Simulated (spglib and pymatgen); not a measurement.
```cif
data_Al3Ni3Yb3
_chemical_formula_sum 'Yb3 Al3 Ni3'
_space_group_name_H-M_alt 'P-62m'
_space_group_IT_number 189
_space_group_name_Hall 'P -6 -2'
_cell_length_a 6.74286
_cell_length_b 6.74286
_cell_length_c 4.12099
_cell_angle_alpha 90.000
_cell_angle_beta 90.000
_cell_angle_gamma 120.000
loop_
_atom_site_label
_atom_site_type_symbol
_atom_site_symmetry_multiplicity
_atom_site_Wyckoff_symbol
_atom_site_fract_x
_atom_site_fract_y
_atom_site_fract_z
_atom_site_occupancy
Yb1 Yb 3 g 0.58186 0.58186 0.50000 1
Al1 Al 3 f 0.23505 0.23505 0.00000 1
Ni1 Ni 2 c 0.33333 0.66667 0.00000 1
Ni2 Ni 1 b 0.00000 0.00000 0.50000 1
```

**Question.** Decompose the zone-centre vibrations into irreducible representations and say which are IR or Raman active.

**Answer.** Point group -6m2, 9 atoms in the primitive cell, 27 modes. Γ = 2A1' + 2A2' + 7E' + A1'' + 4A2'' + 2E''. Acoustic: E' + A2''. IR active: 6E' + 3A2''. Raman active: 2A1' + 6E' + 2E''. Silent: 2A2' + A1''. (Labels as in phonopy's character tables, standard setting.)

Structure: Materials Project mp-1078733, relaxed with DFT. (spglib and pymatgen; tolerance 0.01 Å.)
